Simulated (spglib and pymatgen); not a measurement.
# LiNdS2 in I4₁/amd

Space group I4₁/amd, origin choice 1 (No. 141); a = 5.6357 Å, b = 5.6357 Å, c = 11.3512 Å, α = 90.00°, β = 90.00°, γ = 90.00°

```json
[
 {"atom": "Li", "site": "4b", "symmetry": "-4m2", "x": "0.0000", "y": "0.0000", "z": "0.5000"},
 {"atom": "Nd", "site": "4a", "symmetry": "-4m2", "x": "0.0000", "y": "0.0000", "z": "0.0000"},
 {"atom": "S", "site": "8e", "symmetry": "2mm.", "x": "0.0000", "y": "0.0000", "z": "0.2494"}
]
```

Decompose the zone-centre vibrations into irreducible representations and say which are IR or Raman active.

Point group 4/mmm, 8 atoms in the primitive cell, 24 modes. Γ = A1g + 3B1g + 4Eg + 3A2u + B2u + 4Eu. Acoustic: A2u + Eu. IR active: 2A2u + 3Eu. Raman active: A1g + 3B1g + 4Eg. Silent: B2u. (Labels as in phonopy's character tables, standard setting.)

The structure is the DFT-relaxed one (GGA, GGA+U or r2SCAN) of Materials Project entry mp-36791. Analysis: spglib and pymatgen, 0.01 Å.
